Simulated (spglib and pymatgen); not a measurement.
**Ho$_{5}$Pt$_{3}$ structure problem**

```cif
data_Ho10Pt6
_chemical_formula_sum 'Ho10 Pt6'
_space_group_name_H-M_alt 'P 1'
_space_group_IT_number 1
_cell_length_a 8.42334
_cell_length_b 8.42334
_cell_length_c 6.15158
_cell_angle_alpha 90.000
_cell_angle_beta 90.000
_cell_angle_gamma 120.000
loop_
_space_group_symop_operation_xyz
  'x, y, z'
loop_
_atom_site_label
_atom_site_type_symbol
_atom_site_fract_x
_atom_site_fract_y
_atom_site_fract_z
_atom_site_occupancy
Ho1 Ho 0.66667 0.33333 0.00000 1
Ho2 Ho 0.33333 0.66667 0.00000 1
Ho3 Ho 0.33333 0.66667 0.50000 1
Ho4 Ho 0.66667 0.33333 0.50000 1
Ho5 Ho 0.75537 0.75537 0.75000 1
Ho6 Ho 0.24463 0.24463 0.25000 1
Ho7 Ho 0.00000 0.75537 0.25000 1
Ho8 Ho 0.00000 0.24463 0.75000 1
Ho9 Ho 0.24463 0.00000 0.75000 1
Ho10 Ho 0.75537 0.00000 0.25000 1
Pt1 Pt 0.39254 0.39254 0.75000 1
Pt2 Pt 0.60746 0.60746 0.25000 1
Pt3 Pt 0.00000 0.39254 0.25000 1
Pt4 Pt 0.00000 0.60746 0.75000 1
Pt5 Pt 0.60746 0.00000 0.75000 1
Pt6 Pt 0.39254 0.00000 0.25000 1
```

**Question.** What is the symmetry of this crystal? Give space group, standard cell and sites.

**Answer.** Hexagonal, point group 6/mmm, Pearson symbol hP16; the primitive cell holds 16 atoms. Sites, in one of the equivalent choices of origin:

Space group P6₃/mcm (No. 193); a = b = 8.423 Å, c = 6.152 Å, α = β = 90.00°, γ = 120.00°

| atom | site | symmetry | x | y | z |
|---|---|---|---|---|---|
| Ho | 4d | 3.2 | 0.3333 | 0.6667 | 0.0000 |
| Ho | 6g | m2m | 0.2446 | 0.2446 | 0.2500 |
| Pt | 6g | m2m | 0.6075 | 0.6075 | 0.2500 |

The structure is the DFT-relaxed one (GGA, GGA+U or r2SCAN) of Materials Project entry mp-1189141. By spglib and pymatgen, symprec 0.01 Å.
